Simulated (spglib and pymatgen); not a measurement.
# Ga2CuAgSe4: one structure

```yaml
crystal:
  lattice:
    - [-2.91973, 2.91973, 5.62430]
    - [2.91973, -2.91973, 5.62430]
    - [2.91973, 2.91973, -5.62430]
  atoms:
    - { symbol: Ga, position: [0.75000, 0.25000, 0.50000] }
    - { symbol: Ga, position: [0.50000, 0.50000, 0.00000] }
    - { symbol: Cu, position: [0.00000, 0.00000, 0.00000] }
    - { symbol: Ag, position: [0.25000, 0.75000, 0.50000] }
    - { symbol: Se, position: [0.64613, 0.61887, 0.50150] }
    - { symbol: Se, position: [0.38113, 0.88263, 0.02726] }
    - { symbol: Se, position: [0.11737, 0.14463, 0.49850] }
    - { symbol: Se, position: [0.85537, 0.35387, 0.97274] }
```

Task: Give the reciprocal lattice vectors (with 2π) and the volume of the Brillouin zone.

Result: rows in 1/Å:
```
0.0000  1.0760  0.5586
1.0760  0.0000  0.5586
1.0760  1.0760  0.0000
```

Zone volume 1.293 Å⁻³.

Task: How many irreducible k-points remain of a Γ-centred 11×11×11 mesh, with time reversal?

Result: 186 of 1331.

Task: Which high-symmetry points and path would a band plot use?

Result: Several could match; the one computed here: the path of Hinuma et al. (seekpath, lattice type tI2): Γ–X, X–P, P–N, N–Γ, Γ–M, M–S, S_0–Γ, X–R, G–M.

```
point       k1      k2       k3
-----  -------  ------  -------
Γ       0.0000  0.0000   0.0000
X       0.0000  0.0000   0.5000
P       0.2500  0.2500   0.2500
N       0.0000  0.5000   0.0000
M       0.5000  0.5000  -0.5000
S       0.3174  0.6826  -0.3174
S_0    -0.3174  0.3174   0.3174
R      -0.1347  0.1347   0.5000
G       0.5000  0.5000  -0.1347
```

Coordinates from mp-1224837 of the Materials Project (computed, not measured). (spglib and pymatgen; tolerance 0.01 Å.)
